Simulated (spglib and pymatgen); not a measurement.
```cif
data_F4O4Sc4
_chemical_formula_sum 'Sc4 O4 F4'
_space_group_name_H-M_alt 'P21/c'
_space_group_IT_number 14
_space_group_name_Hall '-P 2ybc'
_cell_length_a 5.18428
_cell_length_b 5.15595
_cell_length_c 5.24957
_cell_angle_alpha 90.000
_cell_angle_beta 99.860
_cell_angle_gamma 90.000
loop_
_atom_site_label
_atom_site_type_symbol
_atom_site_symmetry_multiplicity
_atom_site_Wyckoff_symbol
_atom_site_fract_x
_atom_site_fract_y
_atom_site_fract_z
_atom_site_occupancy
Sc1 Sc 4 e 0.69219 0.47249 0.28775 1
O1 O 4 e 0.45590 0.24629 0.48784 1
F1 F 4 e 0.05689 0.67469 0.34217 1
```

Compute the powder pattern for Cu Kα radiation (λ = 1.54184 Å).

Simulated powder pattern, Cu Kα, λ = 1.54184 Å (kinematic, ideal powder, no thermal factors, no anomalous dispersion; the 30 strongest lines at most, above 1 %, up to 2θ = 90°):

```
2θ (°)  d (Å)  I/Imax (%)       hkl
------  -----  ----------  --------
17.36   5.108          23     (100)
24.38   3.651          22     (011)
24.53   3.629         7.4     (110)
28.27   3.156         100  (-1 1 1)
31.80   2.814          62     (111)
34.69   2.586          18     (002)
39.37   2.288         5.7     (210)
40.59   2.223          33  (-2 1 1)
41.71   2.166          12  (-1 2 1)
45.48   1.994          16     (112)
45.75   1.983          13     (211)
48.93   1.861         5.3  (-2 1 2)
49.95   1.826          28     (022)
50.29   1.814          33     (220)
51.05   1.789          33  (-1 2 2)
51.30   1.781         6.0  (-2 2 1)
53.85   1.703         7.0     (300)
54.66   1.679          16     (202)
56.22   1.636         6.7  (-1 1 3)
56.26   1.635          11     (013)
58.47   1.579         5.3  (-1 3 1)
59.69   1.549          18  (-3 0 2)
60.52   1.530          18     (131)
62.25   1.491         7.7  (-2 1 3)
62.38   1.489         6.9     (113)
62.96   1.476         7.6     (311)
65.73   1.421         8.4     (320)
72.23   1.308         7.0  (-1 0 4)
83.81   1.154         6.4  (-2 3 3)
83.92   1.153         5.5     (133)
```

The structure is the DFT-relaxed one (GGA, GGA+U or r2SCAN) of Materials Project entry mp-4661. By spglib and pymatgen, symprec 0.01 Å.
